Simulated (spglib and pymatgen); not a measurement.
The cell below is in an arbitrary setting: basis, origin, orientation and order of atoms are not standard.

```cif
data_Bi6F20Tl2
_chemical_formula_sum 'Bi6 F20 Tl2'
_space_group_name_H-M_alt 'P 1'
_space_group_IT_number 1
_cell_length_a 14.69537
_cell_length_b 14.69537
_cell_length_c 11.99872
_cell_angle_alpha 35.264
_cell_angle_beta 114.095
_cell_angle_gamma 146.443
loop_
_space_group_symop_operation_xyz
  'x, y, z'
loop_
_atom_site_label
_atom_site_type_symbol
_atom_site_fract_x
_atom_site_fract_y
_atom_site_fract_z
_atom_site_occupancy
Bi1 Bi 0.92649 0.67717 0.91585 1
Bi2 Bi 0.40781 0.15849 0.43453 1
Bi3 Bi 0.44517 0.71453 0.39717 1
Bi4 Bi 0.40781 0.63981 0.95321 1
Bi5 Bi 0.44517 0.19585 0.91585 1
Bi6 Bi 0.92649 0.67717 0.43453 1
F1 F 0.47329 0.99737 0.24169 1
F2 F 0.59759 0.34827 0.17519 1
F3 F 0.92649 0.90377 0.56189 1
F4 F 0.59759 0.34827 0.50409 1
F5 F 0.92649 0.45057 0.01509 1
F6 F 0.59759 0.01937 0.50409 1
F7 F 0.47329 0.99737 0.01509 1
F8 F 0.26869 0.69047 0.83299 1
F9 F 0.92649 0.90377 0.33529 1
F10 F 0.37969 0.35697 0.33529 1
F11 F 0.25539 0.00607 0.84629 1
F12 F 0.25539 0.33497 0.84629 1
F13 F 0.92649 0.00607 0.84629 1
F14 F 0.58429 0.66387 0.51739 1
F15 F 0.37969 0.35697 0.10869 1
F16 F 0.92649 0.45057 0.78849 1
F17 F 0.59759 0.01937 0.83299 1
F18 F 0.25539 0.33497 0.51739 1
F19 F 0.92649 0.34827 0.50409 1
F20 F 0.25539 0.00607 0.17519 1
Tl1 Tl 0.92649 0.17717 0.92519 1
Tl2 Tl 0.92649 0.17717 0.42519 1
```

Question: Reduce this cell to its standard setting and name the space group.

Answer: Cubic, point group m-3m, Pearson symbol cF112; the primitive cell holds 28 atoms. Sites, in one of the equivalent choices of origin:

Space group Fm-3m (No. 225); a = 11.999 Å, b = 11.999 Å, c = 11.999 Å, α = 90.00°, β = 90.00°, γ = 90.00°

| atom | site | symmetry | x | y | z |
|---|---|---|---|---|---|
| Tl | 8c | -43m | 0.2500 | 0.2500 | 0.2500 |
| Bi | 24e | 4m.m | 0.0000 | 0.0000 | 0.2407 |
| F | 48i | m.m2 | 0.1644 | 0.1644 | 0.5000 |
| F | 32f | .3m | 0.1133 | 0.1133 | 0.1133 |

Coordinates from mp-1208058 of the Materials Project (computed, not measured). By spglib and pymatgen, symprec 0.01 Å.
